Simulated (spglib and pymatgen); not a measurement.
Simulated powder pattern, Cu Kα, λ = 1.54184 Å (kinematic, ideal powder, no thermal factors, no anomalous dispersion; the 14 strongest lines at most, above 1 %, up to 2θ = 90°):

```
2θ (°)  I/Imax (%)
------  ----------
23.71           29
27.44           50
30.76           57
33.78           45
39.20           39
46.33          100
48.52           14
50.64           14
52.69           25
64.07           19
65.85           12
71.05           14
76.09           31
84.28           22
```

Problem. To which candidate does the pattern belong?
A. GaSb, F-43m (No. 216), a = b = c = 6.1372 Å, α = β = γ = 90.00°
B. SbPt7, Fm-3m (No. 225), a = b = c = 7.9900 Å, α = β = γ = 90.00°
C. Sb2Pt, Pa-3 (No. 205), a = b = c = 6.4998 Å, α = β = γ = 90.00°
D. PtSe2, P-3m1 (No. 164), a = b = 3.7173 Å, c = 5.8201 Å, α = β = 90.00°, γ = 120.00°

Solution. C, Sb2Pt, Pa-3 (No. 205), a = b = c = 6.4998 Å, α = β = γ = 90.00°

Other candidates: GaSb, DFT-relaxed, Materials Project mp-1156; SbPt7, DFT-relaxed, Materials Project mp-1030; PtSe2, DFT-relaxed, Materials Project mp-1115.

Structure: Materials Project mp-562, relaxed with DFT. (spglib and pymatgen; tolerance 0.01 Å.)
